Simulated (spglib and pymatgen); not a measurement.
Total pair distribution g(r) of the ideal crystal, all pairs weighted alike, broadened by a Gaussian of σ = 0.08 Å:

(r (Å), g(r)): (2.2, 0.00); (2.3, 0.01); (2.4, 0.23); (2.5, 0.99); (2.6, 1.52); (2.7, 1.31); (2.8, 1.59); (2.9, 3.33); (3.0, 2.67); (3.1, 1.30); (3.2, 0.85); (3.3, 0.64); (3.4, 1.41); (3.5, 2.01); (3.6, 1.26); (3.7, 0.72); (3.8, 0.45); (3.9, 0.57); (4.0, 1.54); (4.1, 1.57); (4.2, 0.65); (4.3, 0.26); (4.4, 0.45); (4.5, 0.45); (4.6, 0.50); (4.7, 0.77); (4.8, 0.95); (4.9, 0.86); (5.0, 0.79); (5.1, 0.77); (5.2, 0.84); (5.3, 1.10); (5.4, 1.48); (5.5, 1.41); (5.6, 1.41); (5.7, 1.42); (5.8, 1.24); (5.9, 1.23); (6.0, 1.12)

Problem. To which candidate does the pair distribution belong?
(A) Nd2HfS5, Pnma (No. 62), a = 11.5727 Å, b = 7.9960 Å, c = 7.3680 Å, α = β = γ = 90.00°
(B) Nd2SiS5, P2₁/c (No. 14), a = 7.5571 Å, b = 12.5047 Å, c = 7.8062 Å, α = γ = 90.00°, β = 101.37°
(C) Ho2HfS5, Pnma (No. 62), a = 11.4890 Å, b = 7.6865 Å, c = 7.2192 Å, α = β = γ = 90.00°
(D) NaNdS2, I4₁/amd, origin choice 1 (No. 141), a = b = 5.6999 Å, c = 11.8942 Å, α = β = γ = 90.00°

Solution. A, Nd2HfS5, Pnma (No. 62), a = 11.5727 Å, b = 7.9960 Å, c = 7.3680 Å, α = β = γ = 90.00°

Other candidates: Nd2SiS5, DFT-relaxed, Materials Project mp-1209955; NaNdS2, DFT-relaxed, Materials Project mp-676360; Ho2HfS5, DFT-relaxed, Materials Project mp-1195954.

Structure: Materials Project mp-1196123, relaxed with DFT. By spglib and pymatgen, symprec 0.01 Å.
